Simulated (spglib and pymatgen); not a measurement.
# SrZrO3 in Cmcm

Space group Cmcm (No. 63); a = 8.1781 Å, b = 8.2686 Å, c = 8.2527 Å, α = β = γ = 90.00°

```tsv
atom	site	symmetry	x	y	z
Sr	4c	m2m	0.0000	0.0119	0.7500
Sr	4c	m2m	0.0000	0.4935	0.2500
Zr	8d	-1	0.2500	0.2500	0.0000
O	8g	..m	0.2952	0.2543	0.2500
O	8f	m..	0.0000	0.2111	0.0431
O	8e	2..	0.2918	0.0000	0.0000
```

Task: List all atoms of the conventional cell.

Result: 40 atoms, in fractional coordinates:

| atom | x | y | z |
|---|---|---|---|
| Sr | 0.0000 | 0.0119 | 0.7500 |
| Sr | 0.0000 | 0.9881 | 0.2500 |
| Sr | 0.5000 | 0.4881 | 0.2500 |
| Sr | 0.5000 | 0.5119 | 0.7500 |
| Sr | 0.0000 | 0.4935 | 0.2500 |
| Sr | 0.0000 | 0.5065 | 0.7500 |
| Sr | 0.5000 | 0.0065 | 0.7500 |
| Sr | 0.5000 | 0.9935 | 0.2500 |
| Zr | 0.2500 | 0.2500 | 0.0000 |
| Zr | 0.2500 | 0.2500 | 0.5000 |
| Zr | 0.2500 | 0.7500 | 0.0000 |
| Zr | 0.2500 | 0.7500 | 0.5000 |
| Zr | 0.7500 | 0.2500 | 0.0000 |
| Zr | 0.7500 | 0.2500 | 0.5000 |
| Zr | 0.7500 | 0.7500 | 0.0000 |
| Zr | 0.7500 | 0.7500 | 0.5000 |
| O | 0.2048 | 0.2457 | 0.7500 |
| O | 0.2048 | 0.7543 | 0.2500 |
| O | 0.2952 | 0.2543 | 0.2500 |
| O | 0.2952 | 0.7457 | 0.7500 |
| O | 0.7048 | 0.2543 | 0.2500 |
| O | 0.7048 | 0.7457 | 0.7500 |
| O | 0.7952 | 0.2457 | 0.7500 |
| O | 0.7952 | 0.7543 | 0.2500 |
| O | 0.0000 | 0.2111 | 0.0431 |
| O | 0.0000 | 0.2111 | 0.4569 |
| O | 0.0000 | 0.7889 | 0.5431 |
| O | 0.0000 | 0.7889 | 0.9569 |
| O | 0.5000 | 0.2889 | 0.5431 |
| O | 0.5000 | 0.2889 | 0.9569 |
| O | 0.5000 | 0.7111 | 0.0431 |
| O | 0.5000 | 0.7111 | 0.4569 |
| O | 0.2083 | 0.5000 | 0.0000 |
| O | 0.2083 | 0.5000 | 0.5000 |
| O | 0.2917 | 0.0000 | 0.0000 |
| O | 0.2917 | 0.0000 | 0.5000 |
| O | 0.7083 | 0.0000 | 0.0000 |
| O | 0.7083 | 0.0000 | 0.5000 |
| O | 0.7917 | 0.5000 | 0.0000 |
| O | 0.7917 | 0.5000 | 0.5000 |

The structure is the DFT-relaxed one (GGA, GGA+U or r2SCAN) of Materials Project entry mp-3626. (spglib and pymatgen; tolerance 0.01 Å.)
